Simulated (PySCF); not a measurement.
CH4O2Si, SMILES O=C([SiH3])O. Heavy atoms are numbered as in [O:1]=[C:2]([OH:3])[SiH3:4]. Hydrogens are named by the atom that carries them.

Geometry optimised at ωB97X-D3(BJ)/def2-SVP. One conformer was computed; it need not be the lowest.

Calculation: PBE/pcSseg-1 run with PySCF.

GIAO shieldings, no solvent; atoms alike by connectivity are averaged. δ = σ(ref) − σ: ¹⁷O against H2O (σ = 334.3 ppm); ¹³C against TMS (σ = 182.0 ppm); ²⁹Si against TMS (σ = 335.4 ppm); ¹H against TMS (σ = 31.49 ppm), references at their B3LYP-D3(BJ)/def2-TZVP geometries, non-relativistic.

Question: Estimate the chemical shifts. (Estimate from the structure and the level; the computed values follow.)

Answer: 
| nucleus | atoms | count | δ (ppm) |
|---|---|---|---|
| ¹⁷O | O1 | 1 | 524.9 |
| ¹⁷O | O3 (OH) | 1 | 261.1 |
| ¹³C | C2 | 1 | 178.3 |
| ²⁹Si | Si4 (SiH3) | 1 | -85.9 |
| ¹H | H on O3 | 1 | 6.45 |
| ¹H | H on Si4 | 3 | 4.47 |
